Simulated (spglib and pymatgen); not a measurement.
```cif
data_F24K8Mn4
_chemical_formula_sum 'K8 Mn4 F24'
_space_group_name_H-M_alt 'Fm-3m'
_space_group_IT_number 225
_space_group_name_Hall '-F 4 2 3'
_cell_length_a 8.06919
_cell_length_b 8.06919
_cell_length_c 8.06919
_cell_angle_alpha 90.000
_cell_angle_beta 90.000
_cell_angle_gamma 90.000
loop_
_atom_site_label
_atom_site_type_symbol
_atom_site_symmetry_multiplicity
_atom_site_Wyckoff_symbol
_atom_site_fract_x
_atom_site_fract_y
_atom_site_fract_z
_atom_site_occupancy
K1 K 8 c 0.25000 0.25000 0.25000 1
Mn1 Mn 4 a 0.00000 0.00000 0.00000 1
F1 F 24 e 0.00000 0.00000 0.22467 1
```

**Question.** Treat the ions as point charges K +1, Mn +4, F -1: what are the Madelung potentials and the lattice sum per formula unit?

**Answer.** Ewald energy -127.32 eV per K2MnF6 (-12285 kJ/mol). Potentials: K (8c) -9.55 V, Mn (4a) -38.45 V, F (24e) 13.63 V (zero of potential: the cell average). This is the point-charge term alone, without repulsion, polarisation or covalency.

Coordinates from mp-557397 of the Materials Project (computed, not measured). By spglib and pymatgen, symprec 0.01 Å.
